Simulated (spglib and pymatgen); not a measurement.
**CePRuO in P4/nmm**

Space group P4/nmm, origin choice 1 (No. 129); a = b = 4.0209 Å, c = 8.0192 Å, α = β = γ = 90.00°

```json
[
 {"atom": "Ce", "site": "2c", "symmetry": "4mm", "x": "0.5000", "y": "0.0000", "z": "0.1509"},
 {"atom": "P", "site": "2c", "symmetry": "4mm", "x": "0.0000", "y": "0.5000", "z": "0.3529"},
 {"atom": "Ru", "site": "2b", "symmetry": "-4m2", "x": "0.5000", "y": "0.5000", "z": "0.5000"},
 {"atom": "O", "site": "2a", "symmetry": "-4m2", "x": "0.0000", "y": "0.0000", "z": "0.0000"}
]
```

Expand the sites to the full conventional cell.

8 atoms, in fractional coordinates:

```json
[
 {"atom": "Ce", "x": "0.0000", "y": "0.5000", "z": "0.8491"},
 {"atom": "Ce", "x": "0.5000", "y": "0.0000", "z": "0.1509"},
 {"atom": "P", "x": "0.0000", "y": "0.5000", "z": "0.3529"},
 {"atom": "P", "x": "0.5000", "y": "0.0000", "z": "0.6471"},
 {"atom": "Ru", "x": "0.0000", "y": "0.0000", "z": "0.5000"},
 {"atom": "Ru", "x": "0.5000", "y": "0.5000", "z": "0.5000"},
 {"atom": "O", "x": "0.0000", "y": "0.0000", "z": "0.0000"},
 {"atom": "O", "x": "0.5000", "y": "0.5000", "z": "0.0000"}
]
```

The structure is the DFT-relaxed one (GGA, GGA+U or r2SCAN) of Materials Project entry mp-21372. Worked out with spglib and pymatgen to 0.01 Å.
